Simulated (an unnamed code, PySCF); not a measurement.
C4H4BrF, SMILES C(=CF)=C(Br)C. Atoms are numbered in the order given.

```xyz
10

C     -1.5516    -1.2334     0.8875
C     -0.3757    -0.4540     0.3953
Br    -0.8539     1.2267    -0.4310
C      0.8884    -0.7848     0.4631
C      2.1585    -1.0929     0.5808
F      2.8331    -1.7946    -0.3428
H     -1.2187    -2.1747     1.3471
H     -2.1181    -0.6461     1.6276
H     -2.2360    -1.4588     0.0542
H      2.7875    -0.8169     1.4358
```

Coordinates come from a r2SCAN-D4/def2-SVP optimisation. The structure was generated by enumeration, and PubChem lists no compound with its InChIKey, so it may never have been made.

Two levels are set side by side: PBE-D3(BJ)/def2-SVP (unnamed code) and r2SCAN-D4/def2-SVP (unnamed code). Each level has its own optimised geometry; the coordinates shown are those of the second. Frequencies come from the Hessian of PySCF at each geometry. Differences are taken from unrounded values.

| quantity | r2SCAN-D4 |
|---|---|
| mean bond length (Å) | 1.310 |
| bond C1–C2 (Å) | 1.494 |
| bond C2–Br3 (Å) | 1.933 |
| bond C2–C4 (Å) | 1.308 |
| bond C4–C5 (Å) | 1.312 |
| bond C5–F6 (Å) | 1.342 |
| bond C1–H7 (Å) | 1.099 |
| bond C1–H8 (Å) | 1.102 |
| bond C1–H9 (Å) | 1.102 |
| bond C5–H10 (Å) | 1.097 |
| highest harmonic wavenumber (cm⁻¹) | 3175 |
| mean harmonic wavenumber (cm⁻¹) | 1228 |
| zero-point energy (kcal/mol) | 42.14 |

Question: What does PBE-D3(BJ) give, and how far is it from r2SCAN-D4? (Estimate from the structure and the level; the computed values follow.)

Answer: 
```csv
quantity,PBE-D3(BJ),PBE-D3(BJ) minus r2SCAN-D4
mean bond length (Å),1.317,0.007
bond C1–C2 (Å),1.499,0.005
bond C2–Br3 (Å),1.939,0.006
bond C2–C4 (Å),1.315,0.007
bond C4–C5 (Å),1.319,0.007
bond C5–F6 (Å),1.348,0.007
bond C1–H7 (Å),1.107,0.008
bond C1–H8 (Å),1.109,0.008
bond C1–H9 (Å),1.109,0.008
bond C5–H10 (Å),1.105,0.008
highest harmonic wavenumber (cm⁻¹),3094,-81
mean harmonic wavenumber (cm⁻¹),1196,-32
zero-point energy (kcal/mol),41.04,-1.10
```
